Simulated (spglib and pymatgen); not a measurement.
# TbSm in P-6m2

Space group P-6m2 (No. 187); a = b = 3.6694 Å, c = 5.8570 Å, α = β = 90.00°, γ = 120.00°

```tsv
atom	site	symmetry	x	y	z
Tb	1e	-6m2	0.6667	0.3333	0.0000
Sm	1b	-6m2	0.0000	0.0000	0.5000
```

In a 2×2×2 supercell of the conventional cell, repeated periodically, the Tb atom at (0.6667, 0.3333, 0.0000) of the first cell is removed; no atom relaxes.

Problem. What space group results, and how do the sites split?

Solution. Hexagonal, point group -6m2 (order 12, from 12), Pearson symbol hP15. Geometry alone; nothing is said of energy. Sites in one of the equivalent settings:

Space group P-6m2 (No. 187); a = 7.3387 Å, b = 7.3387 Å, c = 11.7140 Å, α = 90.00°, β = 90.00°, γ = 120.00°

```csv
atom,site,symmetry,x,y,z
Tb,1b,-6m2,0.0000,0.0000,0.5000
Tb,3j,mm2,0.0000,0.5000,0.0000
Tb,3k,mm2,0.5000,0.5000,0.5000
Sm,6n,.m.,0.1667,0.3333,0.2500
Sm,2i,3m.,0.6667,0.3333,0.2500
```

Structure: Materials Project mp-1187372, relaxed with DFT. Worked out with spglib and pymatgen to 0.01 Å.
